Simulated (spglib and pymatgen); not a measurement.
Space group P2₁2₁2₁ (No. 19); a = 5.253 Å, b = 9.056 Å, c = 9.913 Å, α = β = γ = 90.00°

| atom | site | symmetry | x | y | z |
|---|---|---|---|---|---|
| Dy | 4a | 1 | 0.0205 | 0.3959 | 0.0377 |
| Dy | 4a | 1 | 0.0381 | 0.2829 | 0.6347 |
| Te | 4a | 1 | 0.0394 | 0.0048 | 0.1482 |
| O | 4a | 1 | 0.9160 | 0.1543 | 0.0282 |
| O | 4a | 1 | 0.1676 | 0.5516 | 0.2014 |
| O | 4a | 1 | 0.3125 | 0.1407 | 0.7619 |
| O | 4a | 1 | 0.3183 | 0.1401 | 0.1790 |
| O | 4a | 1 | 0.2308 | 0.3858 | 0.4301 |
| O | 4a | 1 | 0.2556 | 0.0854 | 0.5059 |

Question: With the formal charges Dy +3, Te +6, O -2, give the electrostatic site potentials and the Ewald energy per formula unit.

Answer: Ewald energy -423.80 eV per Dy2TeO6 (-40890 kJ/mol). Potentials: Dy (4a at 0.020, 0.396, 0.038) -31.35 V, Dy (4a at 0.038, 0.283, 0.635) -31.97 V, Te (4a) -60.15 V, O (4a at 0.916, 0.154, 0.028) 24.80 V, O (4a at 0.168, 0.552, 0.201) 25.01 V, O (4a at 0.313, 0.141, 0.762) 24.78 V, O (4a at 0.318, 0.140, 0.179) 24.09 V, O (4a at 0.231, 0.386, 0.430) 24.44 V, O (4a at 0.256, 0.085, 0.506) 25.23 V (zero of potential: the cell average). This is the point-charge term alone, without repulsion, polarisation or covalency.

The structure is the DFT-relaxed one (GGA, GGA+U or r2SCAN) of Materials Project entry mp-768313. Worked out with spglib and pymatgen to 0.01 Å.
